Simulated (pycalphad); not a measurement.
An equivalent pycalphad script:

```python
from pycalphad import Database, equilibrium, calculate, variables as v
import numpy as np
db = Database('COST507.tdb')
comps = ['AL', 'MN', 'FE', 'VA']
phases = ['AL11MN4', 'AL12MN', 'AL13FE4', 'AL2FE', 'AL4MN', 'AL5FE2', 'AL5FE4', 'AL6MN', 'AL8MN5_D810', 'BCC_B2', 'CBCC_A12', 'CUB_A13', 'FCC_A1', 'HCP_A3', 'LIQUID']
eq = equilibrium(db, comps, phases, {v.X('MN'): 0.0089, v.X('FE'): 0.0736, v.T: np.arange(1850, 499, -25), v.P: 101325, v.N: 1}, output=['HM', 'SM'])
```

Computed with pycalphad from the COST 507 light-alloy database (1999), at 1 atm. These are 1990s assessments: newer ones move some temperatures and phases. Phase fractions are per mole of atoms. Diffusion is slow at the low end, where real alloys seldom reach equilibrium.

Results at three of the temperatures:

```
T = 1800.00 K, P = 101325 Pa, N = 1 mol of atoms
G = -117826 J/mol, H = 50534 J/mol, S = 93.53 J/(mol K)  (SER reference)
chemical potentials (J/mol): Al -111334, Mn -202890, Fe -188471
phase             fraction      x(Al)      x(Mn)      x(Fe)
LIQUID              1.0000     0.9175     0.0089     0.0736
```

```
T = 1050.00 K, P = 101325 Pa, N = 1 mol of atoms
G = -54200 J/mol, H = 20694 J/mol, S = 71.33 J/(mol K)  (SER reference)
chemical potentials (J/mol): Al -46695, Mn -130112, Fe -138585
phase             fraction      x(Al)      x(Mn)      x(Fe)
LIQUID              0.7414     0.9719     0.0059     0.0222
AL13FE4             0.2586     0.7615     0.0175     0.2210
```

```
T = 850.00 K, P = 101325 Pa, N = 1 mol of atoms
G = -41408 J/mol, H = 5376 J/mol, S = 55.04 J/(mol K)  (SER reference)
chemical potentials (J/mol): Al -32976, Mn -126989, Fe -136177
phase             fraction      x(Al)      x(Mn)      x(Fe)
FCC_A1              0.6482     0.9992   0.000674   8.12e-05
AL13FE4             0.3383     0.7633     0.0226     0.2142
AL6MN               0.0135     0.8571     0.0615     0.0813
```

Changes of the phase set, refined by bisection:

```tsv
T (°C)	phases above	phases below
969.1	liquid	AL13FE4 + liquid
654.4	AL13FE4 + liquid	AL13FE4 + fcc
604.7	AL13FE4 + fcc	AL13FE4 + AL6MN + fcc
```

Database names, with the compositions (at.%) that they take in these runs: AL13FE4: Al 76 Fe 21-23 Mn 1; AL6MN: Al 86 Fe 8-10 Mn 4-6. FCC_A1 is fcc.
